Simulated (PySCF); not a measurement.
# Computed properties of Ga(F)2(Me)(OH2) (CH5F2GaO), SMILES O.[Ga]([F])([CH3])[F] (of its parts, which are bonded in the computed structure), neutral, multiplicity 1

Ga(F)2(Me)(OH2) (CH5F2GaO), SMILES O.[CH3][Ga]([F])[F] (of its parts, which are bonded in the computed structure), neutral, multiplicity 1. The structure is a stationary point at B3LYP-D3(BJ)/def2-SVP. The structure was generated by enumeration; whether it is a known compound was not checked. One conformer was computed; it need not be the lowest. All values are computed for the isolated molecule unless a solvent is named; none is compared with measurement here.

**Structure.** The optimised structure has Cs symmetry. All 24 harmonic modes at B3LYP-D3(BJ)/def2-SVP (PySCF) are real, so it is a minimum.

**Vibrations.** The strongest infrared lines (harmonic, unscaled, degenerate partners summed) lie at 631 cm⁻¹ (210 km/mol, H 51 %, F 31 %, O 13 %), 3778 cm⁻¹ (162 km/mol, H 93 %), 683 cm⁻¹ (123 km/mol, F 36 %, H 33 %, Ga 21 %). The softest mode is at 55 cm⁻¹ and the zero-point energy is 41.1 kcal/mol.

**Electronic structure.** HF/def2-TZVP (PySCF) places the frontier levels at -12.18 and 2.75 eV, a gap of 14.93 eV, and gives a dipole moment of 2.76 D and a mean polarisability of 38.1 bohr³. PBE/def2-TZVP (PySCF) at the same geometry gives -7.49 and -1.12 eV, so its gap is 8.56 eV narrower. An orbital gap is neither the optical nor the fundamental gap.

**Excitations.** TDA-ωB97X/def2-SVPD (PySCF) has S1 at 8.28 eV (150 nm, f = 0.328, bright); the most intense of the 10 singlets computed lies at 8.28 eV (f = 0.33). T1 (TDA) is at 7.42 eV, 0.86 eV under S1. TDA-PBE/def2-SVPD (PySCF) puts S1 at 6.46 eV. No vertical singlet excitation falls in the visible range (under 3.1 eV).

**NMR.** GIAO shifts at B3LYP/pcSseg-1 (PySCF) (non-relativistic, atoms alike by connectivity averaged): ¹³C at -10.4 ppm against TMS; ¹H from 0.5 to 3.5 ppm against TMS; ¹⁹F at -178.2 ppm against CFCl3.
